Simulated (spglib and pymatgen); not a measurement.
## Lu(TiGa₂)₂ structure problem

Space group I4/mmm (No. 139); a = b = 6.649 Å, c = 5.427 Å, α = β = γ = 90.00°

| atom | site | symmetry | x | y | z |
|---|---|---|---|---|---|
| Lu | 2a | 4/mmm | 0.0000 | 0.0000 | 0.0000 |
| Ti | 4d | -4m2 | 0.0000 | 0.5000 | 0.2500 |
| Ga | 8h | m.2m | 0.3028 | 0.3028 | 0.0000 |

Which lines does a powder of this crystal give with Cu Kα radiation (λ = 1.54184 Å)?

Simulated powder pattern, Cu Kα, λ = 1.54184 Å (kinematic, ideal powder, no thermal factors, no anomalous dispersion; the 30 strongest lines at most, above 1 %, up to 2θ = 90°):

```json
[
 {"2θ (°)": "18.87", "d (Å)": "4.702", "I/Imax (%)": "19", "hkl": "(110)"},
 {"2θ (°)": "21.13", "d (Å)": "4.204", "I/Imax (%)": "16", "hkl": "(101)"},
 {"2θ (°)": "26.82", "d (Å)": "3.325", "I/Imax (%)": "1.2", "hkl": "(200)"},
 {"2θ (°)": "33.01", "d (Å)": "2.714", "I/Imax (%)": "31", "hkl": "(002)"},
 {"2θ (°)": "34.39", "d (Å)": "2.608", "I/Imax (%)": "100", "hkl": "(211)"},
 {"2θ (°)": "38.29", "d (Å)": "2.351", "I/Imax (%)": "60", "hkl": "(220)"},
 {"2θ (°)": "38.30", "d (Å)": "2.350", "I/Imax (%)": "54", "hkl": "(112)"},
 {"2θ (°)": "43.03", "d (Å)": "2.102", "I/Imax (%)": "8.9", "hkl": "(202)"},
 {"2θ (°)": "44.14", "d (Å)": "2.052", "I/Imax (%)": "71", "hkl": "(301)"},
 {"2θ (°)": "51.43", "d (Å)": "1.777", "I/Imax (%)": "18", "hkl": "(222)"},
 {"2θ (°)": "52.42", "d (Å)": "1.746", "I/Imax (%)": "1.7", "hkl": "(103)"},
 {"2θ (°)": "55.26", "d (Å)": "1.662", "I/Imax (%)": "12", "hkl": "(400)"},
 {"2θ (°)": "55.27", "d (Å)": "1.662", "I/Imax (%)": "15", "hkl": "(312)"},
 {"2θ (°)": "58.93", "d (Å)": "1.567", "I/Imax (%)": "7.3", "hkl": "(330)"},
 {"2θ (°)": "59.83", "d (Å)": "1.546", "I/Imax (%)": "7.9", "hkl": "(411)"},
 {"2θ (°)": "59.84", "d (Å)": "1.546", "I/Imax (%)": "21", "hkl": "(213)"},
 {"2θ (°)": "62.46", "d (Å)": "1.487", "I/Imax (%)": "6.3", "hkl": "(420)"},
 {"2θ (°)": "65.89", "d (Å)": "1.417", "I/Imax (%)": "3.2", "hkl": "(402)"},
 {"2θ (°)": "66.74", "d (Å)": "1.401", "I/Imax (%)": "20", "hkl": "(303)"},
 {"2θ (°)": "69.23", "d (Å)": "1.357", "I/Imax (%)": "22", "hkl": "(332)"},
 {"2θ (°)": "69.25", "d (Å)": "1.357", "I/Imax (%)": "7.8", "hkl": "(004)"},
 {"2θ (°)": "72.48", "d (Å)": "1.304", "I/Imax (%)": "3.2", "hkl": "(510)"},
 {"2θ (°)": "72.51", "d (Å)": "1.304", "I/Imax (%)": "1.4", "hkl": "(114)"},
 {"2θ (°)": "73.29", "d (Å)": "1.292", "I/Imax (%)": "11", "hkl": "(431)+(501)"},
 {"2θ (°)": "79.63", "d (Å)": "1.204", "I/Imax (%)": "23", "hkl": "(521)"},
 {"2θ (°)": "79.64", "d (Å)": "1.204", "I/Imax (%)": "3.5", "hkl": "(413)"},
 {"2θ (°)": "81.97", "d (Å)": "1.175", "I/Imax (%)": "2.6", "hkl": "(440)"},
 {"2θ (°)": "81.98", "d (Å)": "1.175", "I/Imax (%)": "16", "hkl": "(512)"},
 {"2θ (°)": "82.00", "d (Å)": "1.175", "I/Imax (%)": "12", "hkl": "(224)"},
 {"2θ (°)": "88.16", "d (Å)": "1.108", "I/Imax (%)": "4.0", "hkl": "(600)"}
]
```

The structure is the DFT-relaxed one (GGA, GGA+U or r2SCAN) of Materials Project entry mp-1025335. Analysis: spglib and pymatgen, 0.01 Å.
